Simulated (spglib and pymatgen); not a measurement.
The cell below is in an arbitrary setting: basis, origin, orientation and order of atoms are not standard.

```
CELL_PARAMETERS angstrom
      6.12903     6.01763     2.23018
      2.24079     5.52059     4.67880
      4.19126    -8.82547    -3.85978
ATOMIC_POSITIONS crystal
  Cu 0.01228 0.66219 0.36915
  Cu 0.72024 0.74627 0.66119
  Cu 0.01228 0.59817 0.86915
  Cu 0.72024 0.68225 0.16119
  La 0.51056 0.45754 0.37087
  La 0.22196 0.88690 0.15947
  La 0.51056 0.80970 0.87087
  La 0.22196 0.53474 0.65947
```

**Question.** Determine the space group and list the independent atoms.

**Answer.** Orthorhombic, point group mmm, Pearson symbol oP8; the primitive cell holds 8 atoms. Sites, in one of the equivalent choices of origin:

Space group Pnma (No. 62); a = 7.576 Å, b = 4.622 Å, c = 5.622 Å, α = β = γ = 90.00°

| atom | site | symmetry | x | y | z |
|---|---|---|---|---|---|
| La | 4c | .m. | 0.1761 | 0.2500 | 0.1057 |
| Cu | 4c | .m. | 0.0320 | 0.2500 | 0.6040 |

Structure: Materials Project mp-1078920, relaxed with DFT. By spglib and pymatgen, symprec 0.01 Å.
